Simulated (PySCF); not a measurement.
Gas-phase reaction: 2 TaOCl₃ + 3 Cl₂ = 2 TaCl₅ + 2 ClO

Energies from PySCF (xtb for GFN2), thermal terms from the rigid-rotor harmonic-oscillator model, ideal gas at 1 bar. † marks an energy on the PBE0/def2-TZVP geometry and frequencies; other levels use their own. Open shells (unrestricted): ClO (multiplicity 2, electronic degeneracy 4); the rest are closed-shell singlets. GFN2 has no spin-polarisation term. Spin-orbit splitting is ignored; it lowers the true energy and changes the entropy of ClO. B3LYP is the form with VWN-RPA correlation. Ta: scalar-relativistic def2 core potential, no spin-orbit coupling. The harmonic model lacks anharmonicity and excited electronic states, which grow with temperature; levels with a mode under 35 cm⁻¹ are left out. Soft modes under 120 cm⁻¹ make the harmonic entropy rough for TaOCl₃, TaCl₅.

```
level               ΔE electronic, kJ  ΔH°(298 K), kJ  ΔS°(298 K), J/K  ΔG°(1200 K), kJ
------------------  -----------------  --------------  ---------------  ---------------
B3LYP/def2-TZVP†                  210             210             -126              349
GFN2-xTB                           22              24             -116              151
M06-2X/def2-TZVP†                 216             216             -126              355
PBE/def2-SVP                      163             164             -130              308
PBE0/def2-QZVP†                   181             181             -126              320
PBE0/def2-SVP†                    149             149             -126              288
PBE0/def2-TZVP                    177             177             -126              315
r2SCAN/def2-TZVP†                 139             140             -126              278
LDA/def2-TZVP†                    154             154             -126              293
ωB97X-V/def2-TZVP†                194             195             -126              333
```
ΔH° is lowest at GFN2-xTB and highest at M06-2X/def2-TZVP†. No reference value is set beside these.
